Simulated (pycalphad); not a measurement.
An equivalent pycalphad script:

```python
from pycalphad import Database, equilibrium, calculate, variables as v
import numpy as np
db = Database('COST507.tdb')
comps = ['W', 'AL', 'VA']
phases = ['AL12W', 'AL2W', 'AL4W', 'AL5W', 'AL77W23', 'AL7W3', 'BCC_A2', 'FCC_A1', 'LIQUID']
eq = equilibrium(db, comps, phases, {v.X('AL'): 0.109, v.T: np.arange(3050, 499, -75), v.P: 101325, v.N: 1}, output=['HM', 'SM'])
```

All values are pycalphad results on the COST 507 light-alloy database (1999) (1 atm), not direct measurements. No gas phase is included, though pure Al would boil below 3050 K. These are 1990s assessments: newer ones move some temperatures and phases. Phase fractions are per mole of atoms. Kinetics are ignored, which matters at the lower temperatures.

Results at three of the temperatures:

```
T = 2900.00 K, P = 101325 Pa, N = 1 mol of atoms
G = -205276 J/mol, H = 80718 J/mol, S = 98.62 J/(mol K)  (SER reference)
chemical potentials (J/mol): W -202704, Al -226297
phase             fraction       x(W)      x(Al)
BCC_A2              0.8911     0.9510     0.0490
LIQUID              0.1089     0.3998     0.6002
```

```
T = 2225.00 K, P = 101325 Pa, N = 1 mol of atoms
G = -141996 J/mol, H = 55420 J/mol, S = 88.73 J/(mol K)  (SER reference)
chemical potentials (J/mol): W -140506, Al -154180
phase             fraction       x(W)      x(Al)
BCC_A2              0.9454     0.9264     0.0736
LIQUID              0.0546     0.2784     0.7216
```

```
T = 1550.00 K, P = 101325 Pa, N = 1 mol of atoms
G = -85936 J/mol, H = 33485 J/mol, S = 77.05 J/(mol K)  (SER reference)
chemical potentials (J/mol): W -85139, Al -92449
phase             fraction       x(W)      x(Al)
BCC_A2              1.0000     0.8910     0.1090
```

Changes of the phase set, refined by bisection:

```
T (K)   phases above  phases below
------  ------------  ------------
1925.7  bcc + liquid    AL2W + bcc
1828.7    AL2W + bcc           bcc
1251.0           bcc    AL4W + bcc
```

Database names, with the compositions (at.%) that they take in these runs: AL2W: Al 67 W 33; AL4W: Al 80 W 20. BCC_A2 is bcc.
